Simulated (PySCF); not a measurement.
ethyl acetate (C4H8O2), singlet, at a GFN2-xTB geometry. Base run: PySCF with B3LYP/cc-pVDZ.

Input for PySCF:
```python
from pyscf import gto, scf, dft

mol = gto.Mole()
mol.atom = '''
    C     2.151417   -0.655067   -0.064808
    C     1.356851    0.627160   -0.266581
    O     0.028895    0.354219   -0.717358
    C    -0.882263    0.045458    0.212175
    C    -2.213346   -0.258764   -0.424397
    O    -0.656870    0.015127    1.392600
    H     1.699878   -1.250119    0.725208
    H     2.166324   -1.237482   -0.982999
    H     3.171239   -0.410888    0.218209
    H     1.302802    1.189785    0.671261
    H     1.799993    1.246912   -1.048785
    H    -3.014507    0.029077    0.249836
    H    -2.275982   -1.331643   -0.597662
    H    -2.301905    0.256870   -1.375344
'''
mol.basis = 'cc-pvdz'
mol.charge = 0
mol.spin = 0
mol.verbose = 4
mol.build()

mf = dft.RKS(mol)
mf.xc = 'b3lyp'
mf.kernel()
```

The base run was repeated with changes; each row names its change, and settings that it needs were set with it.

| change | ΔE vs base (mEh) | fitting functions | dipole (D) |
|---|---|---|---|
| base | 0.000 | - | 1.72 |
| exchange = seminumerical (SGX) (with mf = sgx.sgx_fit(mf, auxbasis='def2-universal-jfit'); with mf.with_df.dfj = True) | -0.287 | 382 | 1.72 |
| auxbasis = def2-universal-jkfit | -0.078 | 598 | 1.72 |
| auxbasis = autoaux | 0.009 | 866 | 1.72 |
| only_dfj = on; auxbasis = def2-universal-jfit | -0.287 | 382 | 1.72 |
| auxbasis = def2-tzvp-ri | -0.286 | 576 | 1.72 |
| auxbasis = cc-pvdz-jkfit | -0.073 | 604 | 1.72 |
| auxbasis = cc-pvtz-jkfit | -0.069 | 714 | 1.72 |
| auxbasis = def2-universal-jfit | 0.247 | 382 | 1.72 |
| auxbasis = even-tempered beta=1.6 | 0.004 | 1318 | 1.72 |

A fitting set is made for a task (jfit for Coulomb, jkfit for Coulomb and exchange, ri for correlation) and for a family of orbital bases.
